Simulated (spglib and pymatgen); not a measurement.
Space group R-3m, hexagonal axes (No. 166); a = b = 5.313 Å, c = 12.516 Å, α = β = 90.00°, γ = 120.00°

| atom | site | symmetry | x | y | z |
|---|---|---|---|---|---|
| Ce | 6c | 3m | 0.0000 | 0.0000 | 0.3753 |
| Ni | 3a | -3m | 0.0000 | 0.0000 | 0.0000 |
| Ru | 9d | .2/m | 0.5000 | 0.5000 | 0.5000 |

The cell is strained by -3 % along [100]; perpendicular directions and fractional coordinates are kept.

Problem. What space group results, and how do the sites split?

Solution. Monoclinic, point group 2/m (order 4, from 12), Pearson symbol mS12. (No energy is implied.) Sites in one of the equivalent settings:

Space group C2/m (No. 12); a = 8.890 Å, b = 5.153 Å, c = 5.178 Å, α = 90.00°, β = 123.49°, γ = 90.00°

| atom | site | symmetry | x | y | z |
|---|---|---|---|---|---|
| Ce | 4i | m | 0.1247 | 0.5000 | 0.3753 |
| Ni | 2a | 2/m | 0.0000 | 0.0000 | 0.0000 |
| Ru | 4e | -1 | 0.2500 | 0.2500 | 0.0000 |
| Ru | 2c | 2/m | 0.5000 | 0.5000 | 0.5000 |

Structure: Materials Project mp-1226785, relaxed with DFT. (spglib and pymatgen; tolerance 0.01 Å.)
